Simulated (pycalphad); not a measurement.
Source of the numbers: pycalphad with the COST 507 light-alloy database (1999); pressure 1 atm. No gas phase is included, though pure Mg would boil below 1327 °C. The database dates from 1999; later assessments differ in places, in temperatures and in the compounds included. Diffusion is slow at the low end, where real alloys seldom reach equilibrium.

Molar enthalpy of Cu-51.9Mg (at.%) in equilibrium (SER reference):

```json
[
 {"T (°C)": "1327", "H (kJ/mol)": "40.64", "phases": "LIQUID"},
 {"T (°C)": "1252", "H (kJ/mol)": "38.18", "phases": "LIQUID"},
 {"T (°C)": "1177", "H (kJ/mol)": "35.71", "phases": "LIQUID"},
 {"T (°C)": "1102", "H (kJ/mol)": "33.24", "phases": "LIQUID"},
 {"T (°C)": "1027", "H (kJ/mol)": "30.78", "phases": "LIQUID"},
 {"T (°C)": "952", "H (kJ/mol)": "28.35", "phases": "LIQUID"},
 {"T (°C)": "877", "H (kJ/mol)": "25.93", "phases": "LIQUID"},
 {"T (°C)": "802", "H (kJ/mol)": "23.53", "phases": "LIQUID"},
 {"T (°C)": "727", "H (kJ/mol)": "21.15", "phases": "LIQUID"},
 {"T (°C)": "702", "H (kJ/mol)": "20.36", "phases": "LIQUID"},
 {"T (°C)": "677", "H (kJ/mol)": "19.57", "phases": "LIQUID"},
 {"T (°C)": "652", "H (kJ/mol)": "18.24", "phases": "LIQUID + LAVES_C15"},
 {"T (°C)": "577", "H (kJ/mol)": "13.46", "phases": "LIQUID + LAVES_C15"},
 {"T (°C)": "552", "H (kJ/mol)": "4.41", "phases": "CUMG2 + LAVES_C15"},
 {"T (°C)": "527", "H (kJ/mol)": "3.62", "phases": "CUMG2 + LAVES_C15"},
 {"T (°C)": "502", "H (kJ/mol)": "2.84", "phases": "CUMG2 + LAVES_C15"},
 {"T (°C)": "427", "H (kJ/mol)": "0.57", "phases": "CUMG2 + LAVES_C15"},
 {"T (°C)": "352", "H (kJ/mol)": "-1.60", "phases": "CUMG2 + LAVES_C15"},
 {"T (°C)": "277", "H (kJ/mol)": "-3.69", "phases": "CUMG2 + LAVES_C15"},
 {"T (°C)": "202", "H (kJ/mol)": "-5.69", "phases": "CUMG2 + LAVES_C15"},
 {"T (°C)": "127", "H (kJ/mol)": "-7.63", "phases": "CUMG2 + LAVES_C15"}
]
```

Cooling from 677 °C to 552 °C, across the freezing range, releases 15.2 kJ/mol, or 351 J/g. The slope is 32 J/(mol K) in the liquid and 32 J/(mol K) just below the solidus, where it includes any heat of precipitation. Liquidus 663 °C, solidus 552 °C. Changes were sought between steps of 25 K, so a narrower field can be missed.

Database names, with the compositions (at.%) that they take in these runs: LAVES_C15: Cu 64-67 Mg 33-36; CUMG2: Mg 67 Cu 33.
